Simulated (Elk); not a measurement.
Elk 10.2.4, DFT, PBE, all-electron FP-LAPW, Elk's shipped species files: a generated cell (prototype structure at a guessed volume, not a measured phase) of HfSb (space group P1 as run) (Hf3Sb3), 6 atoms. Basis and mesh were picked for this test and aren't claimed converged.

```yaml
cell: 6.13, 6.13, 4.94 Å; 90, 90, 120°
task: ground state
xctype: 20
swidth: 0.001 Hartree
k mesh (ngridk): 4×4×4
maxscl: 100
rgkmax: 7 (default)
empty states an atom (nempty): 4 (default)
epspot (Hartree): 1e-06 (default)
epsengy (Hartree): 0.0001 (default)
k-points after symmetry: 64
largest_matrix_size: 458
valence_states: 86
```

Settings of this run: mixtype = 3, mixsdb = 5, broydpm = [0.4, 0.15], tefvit = true; 4 threads, 1 BLAS thread.

```tsv
loop	total energy (Hartree)	RMS change in potential
1	-63177.8442790	-
2	-64688.1393098	0.2101295044
3	-64801.2038576	0.2212356114
4	-64803.6040222	0.2057634513
5	-64804.1193523	0.2021353689
6	-64800.2036327	0.1852799397
7	-64796.2759755	0.1758001575
8	-64774.1612092	0.1244122674
9	-64740.8602791	0.5898534218E-01
10	-64740.7798694	0.1529845078E-01
11	-64740.3454627	0.1825762801E-01
12	-64742.2824572	0.7507585541E-02
13	-64743.2722240	0.5572934274E-02
14	-64744.4933860	0.2770965224E-02
…	…	…
51	-64745.0996719	0.3456360489E-05
52	-64745.1033630	0.1171426293E-04
53	-64745.1013158	0.6796332316E-05
54	-64745.1044250	0.1330548034E-04
55	-64745.1041981	0.1173406804E-04
56	-64745.1059065	0.1626167282E-04
57	-64745.1066281	0.1654972546E-04
58	-64745.1066740	0.1688604432E-04
…	…	…
93	-64745.1061895	0.1710604206E-04
94	-64745.1018423	0.7320134428E-05
95	-64745.1011673	0.4743314902E-05
96	-64745.1013806	0.6362931128E-05
97	-64745.1002287	0.2264736717E-05
98	-64745.1020160	0.6424083848E-05
99	-64745.1002463	0.1534147485E-05
100	-64745.1008449	-
```

The run ended without self-consistency in 100 loops.

Q: Which change of settings makes this cycle converge?

A: One answer among several that fit: tefvit = false (default) (20 self-consistent loops), all else kept. Counts are of single runs.
